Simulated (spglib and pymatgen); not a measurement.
## TmAlZn in P6₃/mmc

Space group P6₃/mmc (No. 194); a = b = 4.412 Å, c = 7.008 Å, α = β = 90.00°, γ = 120.00°

```csv
atom,site,symmetry,x,y,z
Tm,2a,-3m.,0.0000,0.0000,0.0000
Al,2c,-6m2,0.3333,0.6667,0.2500
Zn,2d,-6m2,0.6667,0.3333,0.2500
```

In the conventional cell, repeated periodically, the Zn atom at (0.6667, 0.3333, 0.2500) of the first cell is replaced by Sc; no atom relaxes.

**Question.** Give the symmetry of the changed crystal and its independent sites.

**Answer.** Hexagonal, point group -6m2 (order 12, from 24), Pearson symbol hP6. Sites in one of the equivalent settings:

Space group P-6m2 (No. 187); a = 4.412 Å, b = 4.412 Å, c = 7.008 Å, α = 90.00°, β = 90.00°, γ = 120.00°

```tsv
atom	site	symmetry	x	y	z
Tm	2g	3m.	0.0000	0.0000	0.2500
Al	1f	-6m2	0.6667	0.3333	0.5000
Al	1c	-6m2	0.3333	0.6667	0.0000
Sc	1e	-6m2	0.6667	0.3333	0.0000
Zn	1d	-6m2	0.3333	0.6667	0.5000
```

Structure: Materials Project mp-1077423, relaxed with DFT. Analysis: spglib and pymatgen, 0.01 Å.
